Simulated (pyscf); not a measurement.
## Four-centre exchange: `[SiH3][SiH]([SiH3])[GeH3]` + `[Cl][B]([Cl])[Cl]` → `[SiH3][Si]([SiH3])([Cl])[GeH3]` + `[Cl][BH][Cl]`

Gas phase, singlet surface, charge 0. Bonds broken: Si1–H5, B15–Cl16. Bonds formed: Si1–Cl16, H5–B15. Single points on ωB97X-D3(BJ)/def2-SVP structures (PySCF, gas phase).

Transition state (Å):

```xyz
18

Si     0.1068     0.4110    -0.4012
Ge    -0.2563     1.7219     1.5516
Si    -1.3946     1.2072    -1.9986
Si     2.3091     0.2197    -1.1259
H      0.4000    -0.9350     0.9164
H      0.2269     0.9888     2.8069
H     -1.7334     2.1103     1.6715
H      0.5725     3.0078     1.3511
H     -1.0785     0.6491    -3.3434
H     -2.7677     0.8141    -1.5792
H     -1.2907     2.6984    -2.0295
H      2.3191    -0.2281    -2.5454
H      3.0186    -0.7655    -0.2640
H      2.9576     1.5587    -1.0124
B     -0.4564    -1.8316     0.7412
Cl    -0.5029    -1.8426    -1.2055
Cl     0.1592    -3.3798     1.3810
Cl    -2.0568    -1.2409     1.3595
```

One imaginary mode, 207i cm⁻¹; descent along it reached the two sides named, in the forms told below.

| bond | change | reactant side (Å) | saddle | product side |
|---|---|---|---|---|
| Si1–H5 | breaks | 1.494 | 1.906 | 3.3 |
| B15–Cl16 | breaks | 1.743 | 1.947 | 3.0 |
| Si1–Cl16 | forms | 4.0 | 2.469 | 2.107 |
| H5–B15 | forms | 2.7 | 1.252 | 1.199 |

Electronic energies relative to the separated reactants (kcal/mol):

```csv
level,barrier,reaction energy,reverse barrier
ωB97X-D3(BJ)/def2-TZVP,17.4,-4.1,21.5
PBE/def2-TZVP,22.1,-1.2,23.3
r²SCAN/def2-TZVP,22.0,-1.7,23.7
B3LYP-D3(BJ)/def2-TZVP,20.2,-3.9,24.1
PBE0-D3(BJ)/def2-TZVP,17.7,-2.3,19.9
M06-2X/def2-TZVP,19.2,-3.9,23.1
ωB97M-D3(BJ)/def2-TZVP,20.8,-2.8,23.7
HF/def2-TZVP,44.2,-5.1,49.3
```

With ωB97M-D3(BJ)/def2-TZVP energies and thermal terms (ideal gas, 1 atm, RRHO with modes under 100 cm⁻¹ raised to 100, one conformer, R ln 2 for chiral ones without a mode under 150 cm⁻¹), in kcal/mol:

```
T (K)   ΔH‡   ΔG‡    ΔH    ΔG
-----  ----  ----  ----  ----
298    22.3  35.9  -2.0  -2.8
600    22.7  49.5  -2.0  -3.6
900    23.1  62.8  -2.1  -4.4
1200   23.6  75.9  -2.2  -5.2
```

On the reactant side the descent ends in a complex, 4.1 kcal/mol under the separated species and 21.5 kcal/mol under the saddle at ωB97X-D3(BJ)/def2-TZVP. On the product side the descent ends in a complex, 4.0 kcal/mol under the separated species and 25.5 kcal/mol under the saddle at ωB97X-D3(BJ)/def2-TZVP. This is the saddle that the search found; another between the same sides may lie lower. Elements up to Kr have no core potential and no relativistic terms here.
